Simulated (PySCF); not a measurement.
Gas-phase reaction: 2 SnO + 2 H₂ + O₂ = 2 Sn(OH)₂

Energies from PySCF (xtb for GFN2), thermal terms from the rigid-rotor harmonic-oscillator model, ideal gas at 1 bar. † marks an energy on the PBE0/def2-TZVP geometry and frequencies; other levels use their own. Open shells (unrestricted): O₂ (multiplicity 3); the rest are closed-shell singlets. GFN2 has no spin-polarisation term. Sn: scalar-relativistic def2 core potential, no spin-orbit coupling. Sn(OH)₂: computed as isolated molecules; such fragments, hydroxides, amides, oligomers or adducts are transient or little studied in the gas.

GFN2-xTB gives ΔH°(298 K) = -1040 kJ.

### Question
What do M06-2X/def2-TZVP†, LDA/def2-TZVP†, PBE0/def2-QZVP† give?

### Answer
M06-2X/def2-TZVP†: -881 kJ; LDA/def2-TZVP†: -872 kJ; PBE0/def2-QZVP†: -829 kJ. For scale, ΔH°(298 K) is -1040 kJ at this level, -836 kJ at ωB97M-V/def2-TZVP†, and runs from -1040 to -693 kJ over the 18 levels computed († marks an energy on the PBE0/def2-TZVP geometry).
